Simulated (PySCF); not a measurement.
Gas-phase reaction: 2 SnHCl₃ ⇌ 2 SnCl₂ + 2 H + Cl₂

Method: PySCF energies plus ideal-gas RRHO corrections (1 bar). † marks an energy on the PBE0/def2-TZVP geometry and frequencies; other levels use their own. MP2 freezes the core. Open shells (unrestricted): H (multiplicity 2); the rest are closed-shell singlets. Sn: scalar-relativistic def2 core potential, no spin-orbit coupling. SnHCl₃: computed as isolated molecules; such fragments, hydroxides, amides, oligomers or adducts are transient or little studied in the gas. MP2 isn't extrapolated to the basis-set limit; its ΔH°(298 K) is 729.9 kJ in def2-SVP and 689.5 kJ in def2-TZVPP. The harmonic model lacks anharmonicity and excited electronic states, which grow with temperature; levels with a mode under 35 cm⁻¹ are left out. Soft modes under 120 cm⁻¹ make the harmonic entropy rough for SnHCl₃, SnCl₂.

```tsv
level	ΔE electronic, kJ	ΔH°(298 K), kJ	ΔS°(298 K), J/K	ΔG°(2000 K), kJ
M06-2X/def2-TZVP†	746	715	373	-27
MP2/def2-SVP†	761	730	373	-11
PBE/def2-SVP	666	637	371	-100
PBE0/def2-QZVP†	700	669	373	-72
ωB97M-V/def2-TZVP†	731	700	373	-41
```
ΔH° is lowest at PBE/def2-SVP and highest at MP2/def2-SVP†. No reference value is set beside these.
